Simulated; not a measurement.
Checking a run of the unnamed code on a (100) slab of TcIr (parent structure as set up here; 8 atoms in the cell). The aim is a self-consistent single point with DFT, PBE, plane waves, default PAW files.

Cell that was meant: a = 2.7770 Å, b = 4.2830 Å, c = 22.3587 Å, α = 90.00°, β = 90.00°, γ = 90.00°.

Part of the input:

Input for the unnamed code:
```yaml
  lattice:
    - [2.77696100, 0.00000000, 0.00000000]
    - [0.00000000, 4.28295700, 0.00000000]
    - [0.00000000, 0.00000000, 8.85868000]
  atoms:
    - { symbol: Tc, position_ang: [1.38848050, 1.33842406, 1.25000404] }
    - { symbol: Tc, position_ang: [1.38848050, 2.94453294, 3.36958497] }
    - { symbol: Tc, position_ang: [1.38848050, 1.33842406, 5.48909503] }
    - { symbol: Tc, position_ang: [1.38848050, 2.94453294, 7.60867596] }
    - { symbol: Ir, position_ang: [0.00000000, 3.47990256, 1.25000404] }
    - { symbol: Ir, position_ang: [0.00000000, 0.80305444, 3.36958497] }
    - { symbol: Ir, position_ang: [0.00000000, 3.47990256, 5.48909503] }
    - { symbol: Ir, position_ang: [0.00000000, 0.80305444, 7.60867596] }
kpoints:
  mp_grid:
    grid: [9, 6, 1]
```

Log, with long lists cut:

```
WARN basis.ecutwfc = 500 eV, the default
WARN dft: RAYON_NUM_THREADS=1 ignored (pool sized by the plan → 1); use --threads N
   [... lines left out ...]
Symmetry: 4 space group operations
Space group: P2/m (ITA 10), of the structure as read, at distance tolerance 4.7e-5 Å
k-points: 20 of 54
Initial density: superposition of atomic densities (chi_scale 0.1, normalization cell, long waves kept (reshape's long-wave potential 0.00 eV rms))
Initial wavefunctions: pseudopotential atomic-orbital guess
Eigensolver: davidson
Functional: x = pbe(κ = 0.804, μ = 0.2195149727645171), c = pbe(β = 0.06672455060314922)
SCF iter   1: F=—  HF=-69337.483746 eV  |F-HF|=—  |Δ(HF+E_count)|=         —  Δρ=1.33e-1  dr2=3.66e1  ethr=3.10e-3  ⟨swp⟩=5.0  Hψ=4825  notcnv=0
all-band conjugate gradients solve this SCF's bands
preconditioner: auto → Kerker (q_TF=auto, 2.818 Å⁻¹)
SCF iter   2: F=—  HF=-69333.757192 eV  |F-HF|=—  |Δ(HF+E_count)|=    3.73e0  Δρ=6.88e-2  dr2=1.05e1  ethr=3.10e-3  ⟨swp⟩=2.0  Hψ=2355  notcnv=0  defer=63
   [... lines left out ...]
SCF iter   7: F=—  HF=-69332.321371 eV  |F-HF|=—  |Δ(HF+E_count)|=   9.27e-6  Δρ=3.04e-5  dr2=1.38e-6  ethr=6.20e-8  ⟨swp⟩=2.2  Hψ=1921  notcnv=0  defer=53
SCF iter   8: F=—  HF=-69332.321370 eV  |F-HF|=—  |Δ(HF+E_count)|=   2.10e-7  Δρ=7.25e-6  dr2=1.16e-7  ethr=7.81e-11  ⟨swp⟩=10.2  Hψ=6004  notcnv=0
SCF iter   9: F=-69332.321370 eV  HF=-69332.321370 eV  |F-HF|=2.14e-9  |Δ(HF+E_count)|=   1.30e-8  Δρ=1.57e-6  dr2=3.41e-9  ethr=7.81e-11  ⟨swp⟩=3.8  Hψ=4263  notcnv=0
SCF 1 converged in 9 iterations: F = -69332.321370 eV  dr2 = 3.41e-9
Free energy (F): -69332.321370 eV
Internal energy: -69332.221639 eV  (E = F + TS)
E sigma→0 (E₀):  -69332.271505 eV
Entropy (-TS):   -0.099732 eV (-12.466 meV/atom)
Fermi energy:    26.625375 eV
--- Forces (eV/Å), atoms counted from 1 ---
  atom   1  Tc     0.00000000     1.22795297    -2.32665726
  atom   2  Tc     0.00000000    -1.84991167    -0.69644980
  atom   3  Tc     0.00000000     1.84991167     0.69644980
  atom   4  Tc     0.00000000    -1.22795297     2.32665726
  atom   5  Ir     0.00000000     1.42597645    -2.39066018
  atom   6  Ir     0.00000000    -1.73630301    -0.46029891
  atom   7  Ir     0.00000000     1.73630301     0.46029891
  atom   8  Ir     0.00000000    -1.42597645     2.39066018
--- Stress (GPa, compression-positive) ---
       24.775399       0.000000       0.000000
        0.000000      87.529779      -1.969834
        0.000000      -1.969834      18.470491
  P = ⅓ Tr σ = 43.5919 GPa (435.919 kbar)
  The stress holds the Pulay correction. Without it, at fixed plane waves, as pw.x and ABINIT print it: P = 43.5492 GPa
```

Problem. Can these results be used? Check the input.

Solution. The run is not sound. The fault is too little vacuum between periodic images. Layers that are a few Å apart interact, so the cell no longer models an isolated surface or sheet. To fix it, widen the vacuum. The run converged in 9 iterations without an error; against the sound input the free energy falls by 431 meV/atom and the largest force goes from 1.621 to 2.784 eV/Å.

An input that runs soundly differs in these lines (not the only fix; some lines may just follow from the change or write a value another way):
```diff
-    - [0.00000000, 0.00000000, 8.85868000]
+    - [0.00000000, 0.00000000, 22.35870000]
-    - { symbol: Tc, position_ang: [1.38848050, 1.33842406, 1.25000404] }
-    - { symbol: Tc, position_ang: [1.38848050, 2.94453294, 3.36958497] }
-    - { symbol: Tc, position_ang: [1.38848050, 1.33842406, 5.48909503] }
-    - { symbol: Tc, position_ang: [1.38848050, 2.94453294, 7.60867596] }
-    - { symbol: Ir, position_ang: [0.00000000, 3.47990256, 1.25000404] }
-    - { symbol: Ir, position_ang: [0.00000000, 0.80305444, 3.36958497] }
-    - { symbol: Ir, position_ang: [0.00000000, 3.47990256, 5.48909503] }
-    - { symbol: Ir, position_ang: [0.00000000, 0.80305444, 7.60867596] }
+    - { symbol: Tc, position_ang: [1.38848050, 1.33842406, 8.00000994] }
+    - { symbol: Tc, position_ang: [1.38848050, 2.94453294, 10.11959234] }
+    - { symbol: Tc, position_ang: [1.38848050, 1.33842406, 12.23910766] }
+    - { symbol: Tc, position_ang: [1.38848050, 2.94453294, 14.35869006] }
+    - { symbol: Ir, position_ang: [0.00000000, 3.47990256, 8.00000994] }
+    - { symbol: Ir, position_ang: [0.00000000, 0.80305444, 10.11959234] }
+    - { symbol: Ir, position_ang: [0.00000000, 3.47990256, 12.23910766] }
+    - { symbol: Ir, position_ang: [0.00000000, 0.80305444, 14.35869006] }
```

With that input, the run converged in 10 iterations: free energy E − TS (on the zero of these files) -69328.8711 eV; Fermi level (on the code's own zero) 7.44 eV; pressure averaged over the cell with its vacuum 15.54 GPa; largest force (vector length) 1.621 eV/Å (DFT, PBE, plane waves, default PAW files).

On the sound input: the starting cell was generated: these elements placed on a structure prototype, without a prior relaxation; it need not be a known phase or ordering of this composition. The slab is cut from that crystal, and its faces are unrelaxed. Its lattice was rescaled in the plane by a random factor within 2.5 % of one. Spin polarisation is off. Forces in this geometry exceed 1 eV/Å.
